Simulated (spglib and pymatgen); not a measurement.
Space group Pnma (No. 62); a = 9.064 Å, b = 6.715 Å, c = 4.916 Å, α = 90.00°, β = 90.00°, γ = 90.00°

| atom | site | symmetry | x | y | z |
|---|---|---|---|---|---|
| Zn | 4a | -1 | 0.0000 | 0.0000 | 0.0000 |
| Se | 4c | .m. | 0.3191 | 0.2500 | 0.0291 |
| O | 8d | 1 | 0.3750 | 0.0435 | 0.1752 |
| O | 4c | .m. | 0.1240 | 0.7500 | 0.2079 |
| O | 4c | .m. | 0.1346 | 0.2500 | 0.0663 |

All Se atoms are moved by 0.15 Å along [110], the rest is kept.

Question: Give the symmetry of the changed crystal and its independent sites.

Answer: Monoclinic, point group m (order 2, from 8), Pearson symbol mP24. (No energy is implied.) Sites in one of the equivalent settings:

Space group Pc (No. 7); a = 6.7152 Å, b = 4.9155 Å, c = 9.0635 Å, α = β = γ = 90.00°

```tsv
atom	site	symmetry	x	y	z
Zn	2a	1	0.0000	0.7500	0.0000
Zn	2a	1	0.5000	0.2500	0.5000
Se	2a	1	0.7367	0.2209	0.1676
Se	2a	1	0.2367	0.7209	0.3058
O	2a	1	0.9565	0.0748	0.1250
O	2a	1	0.0435	0.5748	0.3750
O	2a	1	0.5435	0.0748	0.1250
O	2a	1	0.4565	0.5748	0.3750
O	2a	1	0.7500	0.5421	0.1240
O	2a	1	0.2500	0.0421	0.3760
O	2a	1	0.2500	0.6837	0.1346
O	2a	1	0.7500	0.1837	0.3654
```

Structure: Materials Project mp-778924, relaxed with DFT. Worked out with spglib and pymatgen to 0.01 Å.
